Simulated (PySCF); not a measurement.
Gas-phase reaction: 3 GeF4 + 2 GeO → 4 GeF3 + GeO2

Energies from PySCF (xtb for GFN2), thermal terms from the rigid-rotor harmonic-oscillator model, ideal gas at 1 bar. † marks an energy on the PBE0/def2-TZVP geometry and frequencies; other levels use their own. MP2 freezes the core. Open shells (unrestricted): GeF3 (multiplicity 2); the rest are closed-shell singlets. GFN2 has no spin-polarisation term. Ge: all electrons, no relativistic terms. GeF3, GeO2: computed as isolated molecules; such fragments, hydroxides, amides, oligomers or adducts are transient or little studied in the gas. MP2 isn't extrapolated to the basis-set limit; its ΔH°(298 K) is 646.3 kJ in def2-SVP and 617.4 kJ in def2-TZVPP. The harmonic model lacks anharmonicity and excited electronic states, which grow with temperature; levels with a mode under 35 cm⁻¹ are left out.

| level | ΔE electronic, kJ | ΔH°(298 K), kJ | ΔS°(298 K), J/K | ΔG°(2000 K), kJ |
|---|---|---|---|---|
| GFN2-xTB | 287 | 275 | 143 | -26 |
| HF/def2-TZVP† | 508 | 502 | 87 | 328 |
| M06-2X/def2-TZVP† | 555 | 549 | 87 | 374 |
| MP2/def2-SVP† | 652 | 646 | 87 | 472 |
| MP2/def2-TZVPP† | 623 | 617 | 87 | 443 |
| PBE/def2-TZVP† | 488 | 482 | 87 | 307 |
| LDA/def2-TZVP† | 533 | 527 | 87 | 353 |
| ωB97M-V/def2-TZVP† | 578 | 572 | 87 | 398 |
ΔH° is lowest at GFN2-xTB and highest at MP2/def2-SVP†. No reference value is set beside these.
